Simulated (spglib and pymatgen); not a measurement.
Eu2Ta2O7: orthorhombic, a = 3.9848 Å, b = 27.3563 Å, c = 5.7112 Å, α = 90.00°, β = 90.00°, γ = 90.00°.

Task: Give the spacings of the planes (3 -1 -2) and (1 -1 3) and the angle between them.

Result: d(3 -1 -2) = 1.203 Å, d(1 -1 3) = 1.714 Å, angle between normals 89.3°; both lie in the zone [-5 -11 -2].

Task: Give the spacings of the planes (211) and (-1 0 1) and the angle between them.

Result: d(211) = 1.877 Å, d(-1 0 1) = 3.268 Å, angle between normals 125.8°; both lie in the zone [1 -3 1].

Task: Give the spacings of the planes (1 -1 2) and (111) and the angle between them.

Result: d(1 -1 2) = 2.313 Å, d(111) = 3.245 Å, angle between normals 22.7°; both lie in the zone [-3 1 2].

Coordinates from mp-1191288 of the Materials Project (computed, not measured). (spglib and pymatgen; tolerance 0.01 Å.)
